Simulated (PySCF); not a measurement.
One ligand Y is varied and pulled off as a radical: Zn(NH2)1–Y. Isolated molecules, 0 K electronic values unless said otherwise. One relaxed conformer stands for each flexible species; it need not be the lowest. Multiplicities are imposed; where one is given, others were not computed. Strings in code marks are SMILES.

The LUMO from two functionals at the same geometries (TPSS-D3(BJ)/def2-SVP), both in PySCF: PBE-D3(BJ)/def2-TZVP and TPSSh-D3(BJ)/def2-TZVP. 

```json
[
 {"species": "Y = F ([Zn(NH2)(F)])", "PBE-D3(BJ)/def2-TZVP (eV)": "-1.95"},
 {"species": "Y = Br ([Zn(NH2)(Br)])", "PBE-D3(BJ)/def2-TZVP (eV)": "-1.95"},
 {"species": "Y = N(CH3)2", "PBE-D3(BJ)/def2-TZVP (eV)": "-1.18"},
 {"species": "Y = SH ([Zn(NH2)(SH)])", "PBE-D3(BJ)/def2-TZVP (eV)": "-1.54"}
]
```

**Question.** What does TPSSh-D3(BJ)/def2-TZVP give for each?

**Answer.** 
- Y = F ([Zn(NH2)(F)]): -1.41
- Y = Br ([Zn(NH2)(Br)]): -1.44
- Y = N(CH3)2: -0.67
- Y = SH ([Zn(NH2)(SH)]): -1.04
Over these rows, drawn at random from the members with no instability flagged (it was tested for open shells, ions and some series alone), PBE minus TPSSh-D3(BJ): mean -0.51 eV, from -0.54 eV to -0.50 eV.
